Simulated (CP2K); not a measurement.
# A self-consistent single point of VH₂ (P1, 3 atoms in the cell) with CP2K

Computed with LDA (Pade form), GPW, DZVP-MOLOPT-SR-GTH basis, GTH-PADE potentials (GTH_POTENTIALS) in CP2K 2026.2.

The input file:

```
&GLOBAL
  PROJECT vh2
  RUN_TYPE ENERGY_FORCE
  PRINT_LEVEL MEDIUM
&END GLOBAL
&FORCE_EVAL
  METHOD Quickstep
  STRESS_TENSOR ANALYTICAL
  &DFT
    BASIS_SET_FILE_NAME BASIS_MOLOPT
    POTENTIAL_FILE_NAME GTH_POTENTIALS
    &QS
      METHOD GPW
      EPS_DEFAULT 1E-10
    &END QS
    &MGRID
      CUTOFF 600
      REL_CUTOFF 50
      NGRIDS 5
    &END MGRID
    &SCF
      SCF_GUESS ATOMIC
      EPS_SCF 1E-7
      MAX_SCF 100
      ADDED_MOS 4
      &DIAGONALIZATION
        ALGORITHM STANDARD
      &END DIAGONALIZATION
      &MIXING
        METHOD BROYDEN_MIXING
        ALPHA 0.3
        NBUFFER 12
      &END MIXING
      &SMEAR ON
        METHOD FERMI_DIRAC
        ELECTRONIC_TEMPERATURE [K] 1160.45
      &END SMEAR
    &END SCF
    &KPOINTS
      SCHEME MONKHORST-PACK 7 7 7
    &END KPOINTS
    &XC
      &XC_FUNCTIONAL PADE
      &END XC_FUNCTIONAL
    &END XC
    &PRINT
      &MO
        EIGENVALUES T
        OCCUPATION_NUMBERS T
        NDIGITS 8
        FILENAME mo
        &EACH
          QS_SCF 0
        &END EACH
        ADD_LAST NUMERIC
      &END MO
      &MULLIKEN ON
      &END MULLIKEN
    &END PRINT
  &END DFT
  &SUBSYS
    &CELL
      ABC 2.96642600 2.96642576 2.96642613
      ALPHA_BETA_GAMMA 60.00000881 60.00000149 59.99999735
      PERIODIC XYZ
    &END CELL
    &COORD
      SCALED
      V        0.00753600    -0.02317000     0.01545800
      H        0.76535200     0.74093500     0.75471200
      H        0.22711200     0.28223600     0.22983000
    &END COORD
    &KIND V
      BASIS_SET DZVP-MOLOPT-SR-GTH-q13
      POTENTIAL GTH-PADE-q13
    &END KIND
    &KIND H
      BASIS_SET DZVP-MOLOPT-SR-GTH-q1
      POTENTIAL GTH-PADE-q1
    &END KIND
  &END SUBSYS
  &PRINT
    &FORCES ON
    &END FORCES
    &STRESS_TENSOR ON
    &END STRESS_TENSOR
  &END PRINT
&END FORCE_EVAL
```

Output (repeated stretches shortened):

```
 GLOBAL| Method name                                                        CP2K
 GLOBAL| Project name                                                        vh2
 GLOBAL| Run type                                                   ENERGY_FORCE

 CELL| Volume [angstrom^3]:                                            18.458039
 CELL| Vector a [angstrom]:       2.966     0.000     0.000   |a| =     2.966426
 CELL| Vector b [angstrom]:       1.483     2.569     0.000   |b| =     2.966426
 CELL| Vector c [angstrom]:       1.483     0.856     2.422   |c| =     2.966426
 CELL| Angle (b,c), alpha [degree]:                                    60.000009
 CELL| Angle (a,c), beta  [degree]:                                    60.000001
 CELL| Angle (a,b), gamma [degree]:                                    59.999997
 CELL| Numerically orthorhombic:                                              NO
 CELL| Periodicity                                                           XYZ

 DFT| Spin restricted Kohn-Sham (RKS) calculation                            RKS
 DFT| Multiplicity                                                             2
 DFT| Number of spin states                                                    1
 DFT| Charge                                                                   0
 DFT| XC density smoothing                                                  NONE
 DFT| XC derivatives                                                          PW

 QS| Method:                                                                 GPW
 QS| Density plane wave grid type                        NON-SPHERICAL FULLSPACE
 QS| Number of grid levels:                                                    5
 QS| Density cutoff [a.u.]:                                                300.0
 QS| Multi grid cutoff [a.u.]: 1) grid level                               300.0
   [... lines left out ...]
 BRILLOUIN| Wavefunction type                                            COMPLEX
 BRILLOUIN| List of Kpoints [2 Pi/Bohr]                                      172
 BRILLOUIN| Number           Weight            X              Y              Z
 BRILLOUIN|     1           0.00583       -0.42857       -0.42857       -0.42857
 BRILLOUIN|     2           0.00583       -0.42857       -0.42857       -0.28571
 BRILLOUIN|     3           0.00583       -0.42857       -0.42857       -0.14286
   [... 169 lines left out ...]
 *******************************************************************************

 Extrapolation method: initial_guess

 Re-scaling the density matrix to get the right number of electrons
                  # Electrons              Trace(P)               Scaling factor
                           15                15.000                        1.000

 Number of electrons:                                                         15
 Number of occupied orbitals:                                                  8
 Number of molecular orbitals:                                                12

 Number of orbital functions:                                                 36
 Number of independent orbital functions:                                     36
 SCF WAVEFUNCTION OPTIMIZATION

  Step     Update method      Time    Convergence         Total energy    Change
     1 NoMix/Diag. 0.30E+00      -     1.92684625       -72.9396364281 -7.29E+01
     2 Broy./Diag. 0.30E+00      -     0.01278591       -73.1837984667 -2.44E-01
     3 Broy./Diag. 0.30E+00      -     0.01130112       -72.8316474318  3.52E-01
     4 Broy./Diag. 0.30E+00      -     0.00714330       -72.6904653794  1.41E-01
     5 Broy./Diag. 0.30E+00      -     0.00031670       -72.7052301682 -1.48E-02
     6 Broy./Diag. 0.30E+00      -     0.00034493       -72.7066337963 -1.40E-03
     7 Broy./Diag. 0.30E+00      -     0.00002778       -72.7071081859 -4.74E-04
     8 Broy./Diag. 0.30E+00      -     0.00000511       -72.7071104833 -2.30E-06
     9 Broy./Diag. 0.30E+00      -     0.00000279       -72.7070971377  1.33E-05
    10 Broy./Diag. 0.30E+00      -     0.00000026       -72.7070961403  9.97E-07
    11 Broy./Diag. 0.30E+00      -     0.00000026       -72.7070956077  5.33E-07
    12 Broy./Diag. 0.30E+00      -     0.00000005       -72.7070956149 -7.24E-09
  *** SCF run converged in    12 steps ***

  Electronic density on regular grids:        -14.9999999977        0.0000000023
  Core density on regular grids:               14.9999999994       -0.0000000006
  Total charge density on r-space grids:        0.0000000017
  Total charge density g-space grids:           0.0000000017

  Overlap energy of the core charge distribution:               0.00000000000031
  Self energy of the core charge distribution:               -129.95166741049988
  Core Hamiltonian energy:                                     34.48373979427848
  Hartree energy:                                              32.01295931135122
  Exchange-correlation energy:                                 -9.25041910296172
  Electronic entropic energy:                                  -0.00170820708922
  Fermi energy:                                                 0.40819751078611

  Total energy:                                               -72.70709561493879
  Total energy (extrapolated to T->0):                        -72.70624151139418

                     Mulliken Population Analysis

 #  Atom  Element  Kind  Atomic population                           Net charge
       1     V        1         13.086077                             -0.086077
       2     H        2          0.956795                              0.043205
       3     H        2          0.957127                              0.042873
 # Total charge                             15.000000                  0.000000

 ENERGY| Total FORCE_EVAL ( QS ) energy [hartree]            -72.707095637969132

 FORCES| Atomic forces [hartree/bohr]
 FORCES|   Atom     x               y               z               |f|
 FORCES|      1 -1.68356636E-03  1.71975951E-02 -1.07697581E-02   2.03612220E-02
 FORCES|      2 -4.28352221E-03 -7.53799444E-04  1.23714944E-03   4.52187073E-03
 FORCES|      3  5.96693203E-03 -1.64437332E-02  9.53291986E-03   1.99217770E-02
 FORCES| Sum    -1.56538451E-07  6.24339647E-08  3.11162504E-07
 FORCES| Total atomic force                                       3.53870585E-07

 STRESS| Analytical stress tensor [bar]
 STRESS|                        x                   y                   z
 STRESS|      x       -8.70925470284E+04   2.66204726096E+04   1.46676340609E+04
 STRESS|      y        2.66204726096E+04  -1.21460682470E+04  -2.27176628637E+04
 STRESS|      z        1.46676340609E+04  -2.27176628637E+04  -9.01259887383E+04
 STRESS| 1/3 Trace                                            -6.31215346712E+04
```

The run converged in 12 iterations.

The starting cell comes from a database of computed structures (which also holds hypothetical and non-ambient phases and stackings), without a prior relaxation at this level. Its atoms were displaced at random from the sites of space group no. 225. Spin polarisation is off. Values carry the incompleteness of an atom-centred basis. With a pressure of about -6 GPa the cell is away from its equilibrium volume at this level. Forces in this geometry exceed 1 eV/Å.

Cost on one core of a shared machine: roughly 2 min.
